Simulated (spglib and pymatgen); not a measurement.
## NdTlSe2: a form to analyse

```yaml
crystal:
  lattice:
    - [2.15750, 1.24564, 7.71092]
    - [-2.15750, 1.24564, 7.71092]
    - [0.00000, -2.49127, 7.71092]
  atoms:
    - { symbol: Nd, position: [0.00000, 0.00000, 0.00000] }
    - { symbol: Tl, position: [0.50000, 0.50000, 0.50000] }
    - { symbol: Se, position: [0.26289, 0.26289, 0.26289] }
    - { symbol: Se, position: [0.73711, 0.73711, 0.73711] }
```

### Question
Give the reciprocal lattice vectors (with 2π) and the volume of the Brillouin zone.

### Answer
rows in 1/Å:
```
 1.4561   0.8407   0.2716
-1.4561   0.8407   0.2716
 0.0000  -1.6814   0.2716
```

Zone volume 1.995 Å⁻³.

### Question
Reduce the Γ-centred 9×9×9 Monkhorst–Pack mesh by symmetry and time reversal: how many points are left?

### Answer
85 of 729.

### Question
Give a standard band path and its points in this reciprocal basis.

### Answer
This is not unique; one that fits is the path of Hinuma et al. (seekpath, lattice type hR1): Γ–T, T–H_2, H_0–L, L–Γ, Γ–S_0, S_2–F, F–Γ.

```tsv
point	k1	k2	k3
Γ	0.0000	0.0000	0.0000
T	0.5000	0.5000	0.5000
H_2	0.8159	0.1841	0.5000
H_0	0.5000	-0.1841	0.1841
L	0.5000	0.0000	0.0000
S_0	0.3420	-0.3420	0.0000
S_2	0.6580	0.0000	0.3420
F	0.5000	0.0000	0.5000
```

The structure is the DFT-relaxed one (GGA, GGA+U or r2SCAN) of Materials Project entry mp-568588. By spglib and pymatgen, symprec 0.01 Å.
